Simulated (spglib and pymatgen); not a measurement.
Space group Immm (No. 71); a = 4.415 Å, b = 4.538 Å, c = 25.623 Å, α = β = γ = 90.00°

```tsv
atom	site	symmetry	x	y	z
Eu	2a	mmm	0.0000	0.0000	0.0000
Eu	4j	mm2	0.5000	0.0000	0.1482
Ga	4i	mm2	0.0000	0.0000	0.2484
Ga	4i	mm2	0.0000	0.0000	0.4518
Ga	4j	mm2	0.0000	0.5000	0.0946
Ga	4j	mm2	0.0000	0.5000	0.1925
```

Do the factor-group analysis of the Γ-point phonons.

Point group mmm, 11 atoms in the primitive cell, 33 modes. Γ = 5Ag + 5B2g + 5B3g + 6B1u + 6B2u + 6B3u. Acoustic: B1u + B2u + B3u. IR active: 5B1u + 5B2u + 5B3u. Raman active: 5Ag + 5B2g + 5B3g. Silent: none. (Labels as in phonopy's character tables, standard setting.)

State what symmetry allows for the dielectric, piezoelectric and elastic tensors.


```
Quantity                                                                               Result
------------------------  -------------------------------------------------------------------
Point group                                                                               mmm
Centre of inversion                                                                       yes
Chiral (Sohncke) group                                                                     no
Spontaneous polarisation                                                            forbidden
Dielectric tensor                                       3 independent; non-zero ε11, ε22, ε33
Piezoelectric tensor                                                                 all zero
Elastic tensor            9 independent; non-zero C11, C12, C13, C22, C23, C33, C44, C55, C66
```

(Cartesian frame: a along x, b in the xy plane; Voigt indices.)

The structure is the DFT-relaxed one (GGA, GGA+U or r2SCAN) of Materials Project entry mp-1102706. Analysis: spglib and pymatgen, 0.01 Å.
